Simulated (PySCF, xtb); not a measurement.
In(F)(NH2)2 (FH4InN2), SMILES [In]([F])([NH2])[NH2]. One conformer was computed; it need not be the lowest.

Harmonic wavenumbers (cm⁻¹) from GFN2-xTB (xtb) at its own minimum, in rising order: 87, 101, 108, 117, 154, 340, 408, 470, 655, 677, 682, 725, 1432, 1443, 3326, 3335, 3362, 3367.

Q: What does PBE0-D3(BJ)/def2-SVP run with PySCF give at its own minimum? (An estimate is asked for; the answer gives what the named calculation found.)

A: 113, 133, 147, 195, 256, 437, 457, 598, 611, 642, 781, 829, 1522, 1533, 3567, 3569, 3675, 3675. Paired by order, the mean absolute difference is 117 cm⁻¹ and the zero-point energies are 29.7 and 32.5 kcal/mol.
